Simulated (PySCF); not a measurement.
Gas-phase reaction: AlF2 ⇌ Al + F2

Computed with PySCF (xtb for GFN2) and rigid-rotor harmonic-oscillator thermochemistry at 1 bar. The comparison is the NASA 1993 polynomial table, which mixes measured and estimated data. After a fit of one offset per element over all species, the range-separated, M06-2X, PBE0/def2-QZVP and CCSD(T)/def2-TZVPP enthalpies, where run, lie to one side of the table for AlF2 (+60 kJ/mol): a fault of the table's entry, another state or a shared error of the levels is possible; this was not checked at source. † marks an energy on the PBE0/def2-TZVP geometry and frequencies; other levels use their own. MP2 freezes the core. 6-31G* has spherical d functions here. Open shells (unrestricted): AlF2 (multiplicity 2), Al (multiplicity 2); the rest are closed-shell singlets. GFN2 has no spin-polarisation term. Spin-orbit splitting is ignored; it lowers the true energy and changes the entropy of Al. B3LYP is the form with VWN-RPA correlation. For this reaction the table lies outside the span of B3LYP, CCSD(T), M06-2X, MP2, PBE0, r2SCAN, ωB97M-V, ωB97X-V in their largest bases here; which side is off was not settled. MP2 isn't extrapolated to the basis-set limit. The table's entry may be an old estimate for AlF2 (not checked at source).

| level | ΔH°(298 K), kJ |
|---|---|
| table | 1024.3 |
| B3LYP/6-31G* | [?] |
| BLYP/def2-TZVP† | [?] |
| GFN2-xTB | 1118.9 |
| MP2/def2-SVP† | 972.1 |
| PBE/def2-SVP | [?] |
| PBE0/def2-SVP† | 921.8 |

### Question
What belongs in the gaps?

### Answer

- B3LYP/6-31G*, ΔH°(298 K), kJ: 907.8
- BLYP/def2-TZVP†, ΔH°(298 K), kJ: 916.0
- PBE/def2-SVP, ΔH°(298 K), kJ: 894.2
